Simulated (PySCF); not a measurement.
Gas-phase reaction: 2 SiO + 5 CH4 + HCHO (formaldehyde) = 2 (CH3)3SiOH + H2O

Computed with PySCF and rigid-rotor harmonic-oscillator thermochemistry at 1 bar. † marks an energy on the PBE0/def2-TZVP geometry and frequencies. MP2 freezes the core. All species are closed-shell singlets. MP2 isn't extrapolated to the basis-set limit.

ωB97X-V/def2-TZVP† gives ΔH°(298 K) = -572 kJ.

Problem. What do MP2/def2-SVP†, LDA/def2-TZVP†, PBE0/def2-SVP† give?

Solution. MP2/def2-SVP†: -457 kJ; LDA/def2-TZVP†: -685 kJ; PBE0/def2-SVP†: -571 kJ. For scale, ΔH°(298 K) is -572 kJ at this level, -537 kJ at ωB97M-V/def2-TZVP†, and runs from -685 to -199 kJ over the 18 levels computed.
